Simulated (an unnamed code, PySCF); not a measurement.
This singlet lies 0.13 eV below the relaxed triplet at the level frozen-core CCSD(T)/cc-pVTZ // B3LYP-D3(BJ)/def2-TZVP (unnamed code); other levels give the other order.

B3LYP has the VWN-RPA correlation part, as in Gaussian. 

```xyz
8

C     -1.5340     0.1196     0.0183
Ge    -0.3264    -1.3201    -0.7496
Al     1.8775    -0.2055    -0.0485
H     -2.5763    -0.1007    -0.2068
H     -1.2861     1.1114    -0.3668
H     -1.4095     0.1581     1.1049
H      2.5823    -0.5319     1.3450
H      2.6724     0.7692    -1.0300
```

Charge 0, multiplicity 1.

Task: Give the Mulliken and meta-Löwdin atomic charges from B3LYP-D3(BJ)/def2-TZVP (PySCF).

Result: 
```tsv
atom	Mulliken (e)	meta-Löwdin (e)
C1	-0.53	-0.52
Ge2	0.06	0.15
Al3	0.31	0.30
H4	0.14	0.12
H5	0.14	0.12
H6	0.14	0.12
H7	-0.13	-0.14
H8	-0.13	-0.14
```
